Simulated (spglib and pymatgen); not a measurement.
# RbTeNO₃F₄ structure problem

Space group P1 (No. 1); a = 8.4747 Å, b = 8.5564 Å, c = 10.6993 Å, α = 88.67°, β = 71.38°, γ = 68.28°

```tsv
atom	site	symmetry	x	y	z
Rb	1a	1	0.4254	0.5651	0.0200
Rb	1a	1	0.9226	0.3112	0.5054
Rb	1a	1	0.4485	0.0435	0.1319
Rb	1a	1	0.8868	0.8339	0.4019
Te	1a	1	0.4229	0.7480	0.4323
Te	1a	1	0.4398	0.2543	0.7262
Te	1a	1	0.9166	0.1244	0.0991
Te	1a	1	0.9097	0.6200	0.8041
N	1a	1	0.9963	0.9417	0.7386
N	1a	1	0.3564	0.9334	0.7890
N	1a	1	0.3400	0.4416	0.3969
N	1a	1	0.9982	0.4424	0.1308
O	1a	1	0.4632	0.4258	0.4449
O	1a	1	0.0592	0.2899	0.1677
O	1a	1	0.0595	0.0443	0.6826
O	1a	1	0.8880	0.4694	0.0697
O	1a	1	0.2957	0.8284	0.8427
O	1a	1	0.0519	0.5495	0.1579
O	1a	1	0.3227	0.0714	0.8625
O	1a	1	0.9057	0.9599	0.8595
O	1a	1	0.4469	0.9184	0.6684
O	1a	1	0.2550	0.5924	0.3705
O	1a	1	0.3002	0.3217	0.3752
O	1a	1	0.0275	0.8031	0.6673
F	1a	1	0.5289	0.6844	0.2449
F	1a	1	0.6792	0.6169	0.4260
F	1a	1	0.8225	0.4376	0.8345
F	1a	1	0.1209	0.9510	0.1434
F	1a	1	0.2406	0.4232	0.8733
F	1a	1	0.8057	0.6582	0.6658
F	1a	1	0.8114	0.1716	0.2881
F	1a	1	0.1144	0.4489	0.6602
F	1a	1	0.5163	0.9266	0.3962
F	1a	1	0.2248	0.9231	0.3808
F	1a	1	0.5497	0.2130	0.8611
F	1a	1	0.6946	0.1116	0.6126
F	1a	1	0.8277	0.9427	0.1264
F	1a	1	0.6542	0.7655	0.9142
F	1a	1	0.6598	0.2629	0.1102
F	1a	1	0.5248	0.4381	0.6934
```

Problem. List the spots of the zero-order Laue zone for the beam along [001].

Solution. one of each Friedel pair, out to 0.58 1/Å (kinematic intensities, thin crystal, no double diffraction; above 0.5 % of the strongest):

```json
[
 {"hkl": "120", "g (1/Å)": "0.237", "d (Å)": "4.222", "I (%)": "7.8"},
 {"hkl": "200", "g (1/Å)": "0.270", "d (Å)": "3.709", "I (%)": "100"},
 {"hkl": "220", "g (1/Å)": "0.291", "d (Å)": "3.440", "I (%)": "2.1"},
 {"hkl": "1 -2 0", "g (1/Å)": "0.329", "d (Å)": "3.038", "I (%)": "1.8"},
 {"hkl": "2 -1 0", "g (1/Å)": "0.339", "d (Å)": "2.951", "I (%)": "0.9"},
 {"hkl": "030", "g (1/Å)": "0.380", "d (Å)": "2.634", "I (%)": "0.9"},
 {"hkl": "300", "g (1/Å)": "0.404", "d (Å)": "2.473", "I (%)": "1.3"},
 {"hkl": "2 -2 0", "g (1/Å)": "0.435", "d (Å)": "2.300", "I (%)": "1.0"},
 {"hkl": "330", "g (1/Å)": "0.436", "d (Å)": "2.294", "I (%)": "0.8"},
 {"hkl": "140", "g (1/Å)": "0.471", "d (Å)": "2.122", "I (%)": "17"},
 {"hkl": "240", "g (1/Å)": "0.474", "d (Å)": "2.111", "I (%)": "10"},
 {"hkl": "420", "g (1/Å)": "0.500", "d (Å)": "1.999", "I (%)": "5.2"},
 {"hkl": "340", "g (1/Å)": "0.513", "d (Å)": "1.950", "I (%)": "31"},
 {"hkl": "400", "g (1/Å)": "0.539", "d (Å)": "1.855", "I (%)": "13"},
 {"hkl": "1 -4 0", "g (1/Å)": "0.572", "d (Å)": "1.750", "I (%)": "5.8"},
 {"hkl": "440", "g (1/Å)": "0.581", "d (Å)": "1.720", "I (%)": "4.2"}
]
```

Coordinates from mp-560578 of the Materials Project (computed, not measured). By spglib and pymatgen, symprec 0.01 Å.
